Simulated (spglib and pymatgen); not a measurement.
```
CELL_PARAMETERS angstrom
      6.38258     0.00000     0.00000
     -3.19129     5.52748     0.00000
      0.00000     0.00000    10.40488
ATOMIC_POSITIONS crystal
  Ba 0.66667 0.33333 0.47725
  Ba 0.33333 0.66667 0.97725
  Ho 0.66667 0.33333 0.87352
  Ho 0.33333 0.66667 0.37352
  Co 0.16953 0.33905 0.68370
  Co 0.83047 0.16953 0.18370
  Co 0.66095 0.83047 0.68370
  Co 0.83047 0.66095 0.18370
  Co 0.16953 0.83047 0.68370
  Co 0.33905 0.16953 0.18370
  Co 0.00000 0.00000 0.43886
  Co 0.00000 0.00000 0.93886
  O  0.16780 0.33560 0.49914
  O  0.83220 0.16780 0.99914
  O  0.66440 0.83220 0.49914
  O  0.83220 0.66440 0.99914
  O  0.16780 0.83220 0.49914
  O  0.33560 0.16780 0.99914
  O  0.00000 0.00000 0.24039
  O  0.00000 0.00000 0.74039
  O  0.49202 0.98403 0.75648
  O  0.50798 0.49202 0.25648
  O  0.01597 0.50798 0.75648
  O  0.50798 0.01597 0.25648
  O  0.49202 0.50798 0.75648
  O  0.98403 0.49202 0.25648
```

**Question.** Convert this structure to an XYZ file.

**Answer.** 
```xyz
26
Lattice="6.3826 0.0000 0.0000 -3.1913 5.5275 0.0000 0.0000 0.0000 10.4049" Properties=species:S:1:pos:R:3 pbc="T T T"
Ba     3.1913     1.8425     4.9657
Ba     0.0000     3.6850    10.1682
Ho     3.1913     1.8425     9.0889
Ho     0.0000     3.6850     3.8864
Co     0.0000     1.8741     7.1138
Co     4.7596     0.9370     1.9114
Co     1.5683     4.5904     7.1138
Co     3.1913     3.6534     1.9114
Co    -1.5683     4.5904     7.1138
Co     1.6230     0.9370     1.9114
Co     0.0000     0.0000     4.5663
Co     0.0000     0.0000     9.7687
O      0.0000     1.8550     5.1935
O      4.7761     0.9275    10.3959
O      1.5848     4.6000     5.1935
O      3.1913     3.6724    10.3959
O     -1.5848     4.6000     5.1935
O      1.6065     0.9275    10.3959
O      0.0000     0.0000     2.5012
O      0.0000     0.0000     7.7037
O      0.0000     5.4392     7.8711
O      1.6721     2.7196     2.6686
O     -1.5192     2.8079     7.8711
O      3.1913     0.0883     2.6686
O      1.5192     2.8079     7.8711
O      4.7105     2.7196     2.6686
```

Structure: Materials Project mp-17703, relaxed with DFT. By spglib and pymatgen, symprec 0.01 Å.
